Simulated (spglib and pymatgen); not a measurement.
Film: EuTiO3, Pm-3m (No. 221), a = b = c = 3.9039 Å, α = β = γ = 90.00°.

Substrate: InP, F-43m (No. 216), a = b = c = 5.9039 Å, α = β = γ = 90.00°; face (001).

Task: Find a small coincidence cell for low-index faces of EuTiO3 on InP (001), and its misfit.

Result: One answer among several that fit: lattice matching after Zur and McGill, cells up to 250 Å², about 3 % in length and 1 % in angle, strain as put on the film; geometry alone, chemistry at the interface ignored.

```
film face  film meshes  substrate meshes  area (Å²)  side 1 (Å)  side 2 (Å)  angle (°)  strain 1 (%)  strain 2 (%)
---------  -----------  ----------------  ---------  ----------  ----------  ---------  ------------  ------------
(001)                9                 8      139.4       11.81       11.81       90.0          +0.8          +0.8
(110)             none                 –          –           –           –          –             –             –
(111)             none                 –          –           –           –          –             –             –
(211)             none                 –          –           –           –          –             –             –
```

InP: The structure is the DFT-relaxed one (GGA, GGA+U or r2SCAN) of Materials Project entry mp-20351.

Coordinates from mp-22246 of the Materials Project (computed, not measured). (spglib and pymatgen; tolerance 0.01 Å.)
